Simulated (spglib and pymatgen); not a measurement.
Simulated powder pattern, Cu Kα1, λ = 1.54056 Å (kinematic, ideal powder, no thermal factors, no anomalous dispersion; the 14 strongest lines at most, above 1 %, up to 2θ = 90°):

```json
[
 {"2θ (°)": "23.20", "I/Imax (%)": "17"},
 {"2θ (°)": "29.97", "I/Imax (%)": "81"},
 {"2θ (°)": "31.54", "I/Imax (%)": "100"},
 {"2θ (°)": "38.24", "I/Imax (%)": "34"},
 {"2θ (°)": "41.31", "I/Imax (%)": "22"},
 {"2θ (°)": "42.90", "I/Imax (%)": "41"},
 {"2θ (°)": "49.34", "I/Imax (%)": "9.5"},
 {"2θ (°)": "52.44", "I/Imax (%)": "19"},
 {"2θ (°)": "54.21", "I/Imax (%)": "43"},
 {"2θ (°)": "61.08", "I/Imax (%)": "14"},
 {"2θ (°)": "62.29", "I/Imax (%)": "13"},
 {"2θ (°)": "69.99", "I/Imax (%)": "15"},
 {"2θ (°)": "70.65", "I/Imax (%)": "14"},
 {"2θ (°)": "87.15", "I/Imax (%)": "11"}
]
```

### Question
To which candidate does the pattern belong?
(A) KNdF4, Pnma (No. 62), a = 6.2081 Å, b = 3.7352 Å, c = 15.5126 Å, α = β = γ = 90.00°
(B) NdTeF, P4/nmm, origin choice 1 (No. 129), a = b = 4.2125 Å, c = 7.6609 Å, α = β = γ = 90.00°
(C) CsTeF5, Pnma (No. 62), a = 10.0952 Å, b = 6.6250 Å, c = 8.2127 Å, α = β = γ = 90.00°
(D) RbNdF4, Pnma (No. 62), a = 6.3566 Å, b = 3.7572 Å, c = 16.0446 Å, α = β = γ = 90.00°

### Answer
B, NdTeF, P4/nmm, origin choice 1 (No. 129), a = b = 4.2125 Å, c = 7.6609 Å, α = β = γ = 90.00°

Other candidates: CsTeF5, DFT-relaxed, Materials Project mp-541628; KNdF4, DFT-relaxed, Materials Project mp-1211343; RbNdF4, DFT-relaxed, Materials Project mp-1209225.

Coordinates from mp-12621 of the Materials Project (computed, not measured). By spglib and pymatgen, symprec 0.01 Å.
